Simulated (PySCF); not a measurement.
PySCF input (BP86/def2-SVP):

```python
from pyscf import gto, dft

mol = gto.M(
    atom='''
    Li   -1.19907200   -0.85376900    0.01581400
    Li    1.58419000   -0.95596900   -0.00583800
    Li   -0.38511700    1.80973800   -0.00997600
    ''',
    basis='def2-svp',
    charge=0,
    spin=1,
    verbose=4,
)

mf = dft.UKS(mol, xc='bp86')
mf.grids.level = 3
mf.conv_tol = 1e-9
mf.max_cycle = 100
mf.max_memory = 1500
mf.kernel()
if not mf.converged:
    mf = mf.newton()
    mf.kernel(mf.make_rdm1())
mo, _, stable, _ = mf.stability(return_status=True)
if not stable:
    mf.kernel(mf.make_rdm1(mo, mf.mo_occ))
    stable = mf.stability(return_status=True)[2]
mf.dip_moment()
```

From the output:

```
direct_scf_tol = 1e-13
number electrons alpha = 5  beta = 4
XC library pyscf.dft.libxc version 7.1.2
    S. Lehtola, C. Steigemann, M. J. T. Oliveira, and M. A. L. Marques,  SoftwareX 7, 1–5 (2018)
XC functionals = bp86
    A. D. Becke,  Phys. Rev. A 38, 3098 (1988)
    J. P. Perdew,  Phys. Rev. B 33, 8822 (1986)
    J. P. Perdew,  Phys. Rev. B 34, 7406–7406 (1986)
radial grids:
    Treutler-Ahlrichs [JCP 102, 346 (1995); DOI:10.1063/1.469408] (M4) radial grids

becke partition: Becke, JCP 88, 2547 (1988); DOI:10.1063/1.454033
pruning grids: <function nwchem_prune>
grids dens level: 3
symmetrized grids: False
atomic radii adjust function: <function treutler_atomic_radii_adjust>
small_rho_cutoff = 0
Set gradient conv threshold to 3.16228e-05
tot grids = 41168
init E= -22.4641628172208
  alpha nocc = 5  HOMO = -0.109869783702713  LUMO = -0.0966518024063656
  beta  nocc = 4  HOMO = -0.183020451625554  LUMO = -0.109869783702713

WARN: HOMO -0.109869783702713 >= LUMO -0.109869783702713

cycle= 1 E= -22.4636013577051  delta_E= 0.000561  |g|= 0.0595  |ddm|= 0.995
  alpha nocc = 5  HOMO = -0.077623216057188  LUMO = -0.0451626856593565
  beta  nocc = 4  HOMO = -0.102640220400654  LUMO = -0.0522342333747877
  HOMO = -0.0776232160572  LUMO = -0.0522342333748  gap/eV = 0.69087
cycle= 2 E= -22.4597089864842  delta_E= 0.00389  |g|= 0.0656  |ddm|= 0.707
  alpha nocc = 5  HOMO = -0.0949287127063038  LUMO = -0.0656674501210556
  beta  nocc = 4  HOMO = -0.134559994112463  LUMO = -0.067934078594327
  HOMO = -0.0949287127063  LUMO = -0.0679340785943  gap/eV = 0.73456
cycle= 3 E= -22.474504774556  delta_E= -0.0148  |g|= 0.0134  |ddm|= 0.401
  alpha nocc = 5  HOMO = -0.0954877520587566  LUMO = -0.0672094473700474
  beta  nocc = 4  HOMO = -0.136948471569755  LUMO = -0.06765676939503
  HOMO = -0.0954877520588  LUMO = -0.067656769395  gap/eV = 0.75732
cycle= 4 E= -22.4752379819409  delta_E= -0.000733  |g|= 0.00336  |ddm|= 0.0847
  alpha nocc = 5  HOMO = -0.0957504230063062  LUMO = -0.066443204671078
  beta  nocc = 4  HOMO = -0.136222969284754  LUMO = -0.0670417182234083
  HOMO = -0.0957504230063  LUMO = -0.0670417182234  gap/eV = 0.78120
cycle= 5 E= -22.475308298933  delta_E= -7.03e-05  |g|= 0.00101  |ddm|= 0.0249
  alpha nocc = 5  HOMO = -0.0960367636356528  LUMO = -0.0659796839254124
  beta  nocc = 4  HOMO = -0.136736812698385  LUMO = -0.0672028739951189
  HOMO = -0.0960367636357  LUMO = -0.0672028739951  gap/eV = 0.78461
cycle= 6 E= -22.475324717803  delta_E= -1.64e-05  |g|= 0.000307  |ddm|= 0.0175
  alpha nocc = 5  HOMO = -0.0960041004104493  LUMO = -0.0658126118253417
  beta  nocc = 4  HOMO = -0.136648453912957  LUMO = -0.0670530130056853
  HOMO = -0.0960041004104  LUMO = -0.0670530130057  gap/eV = 0.78780
cycle= 7 E= -22.4753267922269  delta_E= -2.07e-06  |g|= 0.00013  |ddm|= 0.00663
  alpha nocc = 5  HOMO = -0.0959788350886855  LUMO = -0.0657600850077618
  beta  nocc = 4  HOMO = -0.136575115209215  LUMO = -0.0670070210353506
  HOMO = -0.0959788350887  LUMO = -0.0670070210354  gap/eV = 0.78836
cycle= 8 E= -22.4753271075031  delta_E= -3.15e-07  |g|= 2.09e-05  |ddm|= 0.00317
  alpha nocc = 5  HOMO = -0.0959803341522523  LUMO = -0.0657617875918743
  beta  nocc = 4  HOMO = -0.13656245529466  LUMO = -0.0670114086116244
  HOMO = -0.0959803341523  LUMO = -0.0670114086116  gap/eV = 0.78828
cycle= 9 E= -22.4753271124578  delta_E= -4.95e-09  |g|= 1.02e-05  |ddm|= 0.000331
  alpha nocc = 5  HOMO = -0.0959800630999622  LUMO = -0.0657613265149866
  beta  nocc = 4  HOMO = -0.136560932913163  LUMO = -0.0670127489758646
  HOMO = -0.0959800631  LUMO = -0.0670127489759  gap/eV = 0.78824
cycle= 10 E= -22.475327112835  delta_E= -3.77e-10  |g|= 5.31e-06  |ddm|= 9.37e-05
  alpha nocc = 5  HOMO = -0.0959797810389642  LUMO = -0.0657610752128283
  beta  nocc = 4  HOMO = -0.136560768578176  LUMO = -0.0670135800982564
  HOMO = -0.095979781039  LUMO = -0.0670135800983  gap/eV = 0.78821
Extra cycle  E= -22.4753271127358  delta_E= 9.91e-11  |g|= 7.37e-06  |ddm|= 7.74e-05
converged SCF energy = -22.4753271127358  <S^2> = 0.79155482  2S+1 = 2.0411319
uhf_internal: lowest eigs of H = [0.02742069 0.06032044 0.06674508]
<class 'pyscf.dft.uks.UKS'> wavefunction is stable in the internal stability analysis
Dipole moment(X, Y, Z, Debye): -0.04430, -0.03063,  0.00058
```

The geometry given is a B3LYP-D3(BJ)/def2-TZVP minimum.
